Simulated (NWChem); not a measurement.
System: CH$_{4}$GeN$_{2}$O; SMILES [NH2][Ge@@H]1[N]=C[O]1

```xyz
9

N     -0.0230     1.7994    -0.7445
Ge     0.0337     0.3686     0.3218
N      1.1544    -1.0487    -0.1604
C      0.0719    -1.7307    -0.3204
O     -1.0990    -1.1226    -0.1196
H     -0.5707     2.6143    -0.4957
H      0.0895     1.6906    -1.7457
H     -0.1945     0.8026     1.7712
H      0.0377    -2.7937    -0.6129
```
Atoms are numbered in this order, from 1.

Program: NWChem. Pople sets run with spherical d functions. Medium grid unless said otherwise, to which SCAN and Minnesota functionals are sensitive. All runs use the structure optimised with PBE0/def2-SVP.

Q: Among these, which level gives the lowest value of “highest occupied level (eV)”?
(A) BP86/6-31G*
(B) TPSS/6-31G*
(C) TPSSh/6-31G*
(D) CAM-B3LYP/6-31G*

A: D, CAM-B3LYP/6-31G*. Values: CAM-B3LYP/6-31G* -8.51; TPSSh/6-31G* -6.33; BP86/6-31G* -5.73; TPSS/6-31G* -5.72
